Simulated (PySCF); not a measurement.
A structure optimised at PBE0-D3(BJ)/def2-TZVP, used in a PySCF frequency run:

```xyz
3

Mg     0.0000     0.0000    -1.5956
F      0.0000     0.0000    -3.3412
I      0.0000     0.0000     0.9286
```

Task: Write its SMILES, formula and point group.

Result: [F][Mg][I], FIMg, C∞v

Task: What are its rotational constants (standard atomic weights)?

Result: 1.3230 GHz (linear rotor, B only)
